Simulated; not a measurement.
The pair A = AsH3 (SMILES [AsH3]) (first 4 atoms), B = CH3I (SMILES CI); geometry from B3LYP-D3(BJ)/def2-TZVP.
(charge 0, multiplicity 1):
```csv
atom,x (Å),y (Å),z (Å)
As,-0.0228,-0.3407,0.7517
H,-0.5062,-1.7823,0.8239
H,0.1351,-0.3973,-0.7660
H,-1.4411,0.2030,0.6528
C,0.9532,0.3659,4.5660
I,-1.0257,-0.4909,4.5755
H,1.2548,0.4465,3.5277
H,0.8870,1.3373,5.0421
H,1.5983,-0.3056,5.1207
```

Correlated levels freeze the cores. Filled d and f shells under p-block atoms count as core.

Run with an electronic-structure code (Gaussian orbitals).  In def2 rows elements past Kr take small-core potentials, without spin–orbit coupling.

Total energies (hartree), monomers frozen at their geometry in the pair:

```tsv
structure	HF/def2-SVPD	B3LYP/def2-TZVPPD	CCSD(T)/def2-TZVPPD
AB	-2571.8878283	-2575.4469749	-2572.7838808
A in the pair's basis	-2235.6526859	-2237.7118585	-2236.1232130
B in the pair's basis	-336.2362618	-337.7352807	-336.6581364
A	-2235.6522803	-2237.7116917	-2236.1227884
B	-336.2360825	-337.7352571	-336.6577457
```

Question: Work out the interaction energy without and with the counterpoise correction, and the superposition error, for each level.

Answer: 
E(AB) − E(A) − E(B), times 627.509 kcal/mol, with the monomers in their own basis and then in the pair's basis:
- HF/def2-SVPD: 0.34 uncorrected, 0.70 corrected; the monomers gain 0.37 kcal/mol from borrowed functions
- B3LYP/def2-TZVPPD: -0.02 uncorrected, 0.10 corrected; the monomers gain 0.12 kcal/mol from borrowed functions
- CCSD(T)/def2-TZVPPD: -2.10 uncorrected, -1.59 corrected; the monomers gain 0.51 kcal/mol from borrowed functions

The program is an electronic-structure code.
